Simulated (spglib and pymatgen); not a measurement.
Space group I4/mcm (No. 140); a = b = 7.3335 Å, c = 11.7473 Å, α = β = γ = 90.00°

```tsv
atom	site	symmetry	x	y	z
Ba	4a	422	0.0000	0.0000	0.2500
Ba	8h	m.2m	0.1790	0.3210	0.0000
Cr	4b	-42m	0.0000	0.5000	0.2500
O	4c	4/m..	0.0000	0.0000	0.0000
O	16l	..m	0.3647	0.1353	0.1579
```

Question: Describe the stacking of atomic layers parallel to (001) and the surface mesh of an ideal cut.

Answer: Surface mesh 7.333 Å × 7.333 Å, angle 90.0°, area 53.78 Å². The stacking repeats (up to a lateral shift) every 5.874 Å. Layers (atoms within 0.1 Å grouped), per mesh:

| layer | height (Å) | atoms | gap to next (Å) |
|---|---|---|---|
| 1 | 0.00 | Ba4 O2 | 1.85 |
| 2 | 1.85 | O4 | 1.08 |
| 3 | 2.94 | Ba2 Cr2 | 1.08 |
| 4 | 4.02 | O4 | 1.85 |

The structure is the DFT-relaxed one (GGA, GGA+U or r2SCAN) of Materials Project entry mp-19197. Worked out with spglib and pymatgen to 0.01 Å.
